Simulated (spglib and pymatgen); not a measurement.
```yaml
crystal:
  lattice:
    - [7.17778, 0.00000, 0.00000]
    - [-3.58889, 6.21614, 0.00000]
    - [0.00000, 0.00000, 3.88723]
  atoms:
    - { symbol: La, position: [0.00000, 0.00000, 0.00000] }
    - { symbol: Ge, position: [0.66667, 0.33333, 0.00000] }
    - { symbol: Ge, position: [0.20012, 0.40024, 0.50000] }
    - { symbol: Ge, position: [0.20012, 0.79988, 0.50000] }
    - { symbol: Ge, position: [0.59976, 0.79988, 0.50000] }
    - { symbol: Rh, position: [0.46706, 0.93412, 0.00000] }
    - { symbol: Rh, position: [0.46706, 0.53294, 0.00000] }
    - { symbol: Rh, position: [0.06588, 0.53294, 0.00000] }
    - { symbol: Rh, position: [0.79870, 0.59740, 0.50000] }
    - { symbol: Rh, position: [0.79870, 0.20130, 0.50000] }
    - { symbol: Rh, position: [0.40260, 0.20130, 0.50000] }
```

Question: Compute the reciprocal basis b1, b2, b3 (a_i·b_j = 2π δ_ij).

Answer: rows in 1/Å:
```
0.8754  0.5054  0.0000
0.0000  1.0108  0.0000
0.0000  0.0000  1.6164
```

Zone volume 1.430 Å⁻³.

Question: How many irreducible k-points remain of a Γ-centred 12×12×12 mesh, with time reversal?

Answer: 133 of 1728.

Structure: Materials Project mp-1095552, relaxed with DFT. By spglib and pymatgen, symprec 0.01 Å.
